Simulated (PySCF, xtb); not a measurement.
CCl2F2, SMILES ClC(F)(Cl)F (connectivity only; charge and spin as stated), charge +1, multiplicity 2.

Geometry: B3LYP-D3(BJ)/def2-SVP. The multiplicity is an assumed one; other spin states were not compared.

These are C-PCM-B3LYP/def2-SVP in PySCF 2.14.0 values and carry that method's errors.

The values are the electrostatic part of the solvation free energy, E(continuum) − E(gas) at the gas-phase geometry, in a cavity of scaled van der Waals radii (PySCF's table); cavitation and dispersion terms are not included.

Problem. Estimate the values in water (ε = 78.36), methanol (ε = 32.61), benzene (ε = 2.27). (Estimate from the structure and the level; the computed values follow.)

Solution. 
| solvent | ε | ΔG(elec) (kcal/mol) |
|---|---|---|
| water | 78.36 | -60.1 |
| methanol | 32.61 | -59.0 |
| benzene | 2.27 | -34.0 |

For comparison, GFN2-xTB/ALPB(water) (xtb, at the GFN2-xTB geometry, all terms of that model) gives -56.2 kcal/mol.
